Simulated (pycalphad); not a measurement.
# Phase fractions of Zn-0.53Mg (at.%)

CALPHAD calculation (pycalphad, COST 507 light-alloy database (1999)), 1 atm. These are 1990s assessments: newer ones move some temperatures and phases. Amounts are mole fractions of atoms. Kinetics are ignored, which matters at the lower temperatures.

| T (K) | liquid | hcp (Zn) | MG2ZN11 |
|---|---|---|---|
| 690 | 1.000 | - | - |
| 670 | 0.121 | 0.879 | - |
| 650 | [?] | [?] | - |
| 630 | - | 0.982 | 0.018 |
| 610 | - | 0.979 | 0.021 |
| 590 | - | 0.976 | 0.024 |
| 570 | - | 0.973 | 0.027 |
| 550 | - | 0.971 | 0.029 |
| 530 | - | 0.970 | 0.030 |
| 510 | - | [?] | [?] |
| 490 | - | 0.968 | 0.032 |
| 470 | - | 0.967 | 0.033 |
| 450 | - | 0.966 | 0.034 |
| 430 | - | 0.966 | 0.034 |
| 410 | - | 0.966 | 0.034 |
| 390 | - | 0.966 | 0.034 |
| 370 | - | 0.966 | 0.034 |
| 350 | - | 0.966 | 0.034 |
| 330 | - | 0.966 | 0.034 |
| 310 | - | 0.966 | 0.034 |

Task: Complete the blanks.

Result: 
- 650, liquid: 0.052
- 650, hcp (Zn): 0.948
- 510, hcp (Zn): 0.969
- 510, MG2ZN11: 0.031

Database names, with the compositions (at.%) that they take in these runs: MG2ZN11: Zn 85 Mg 15.
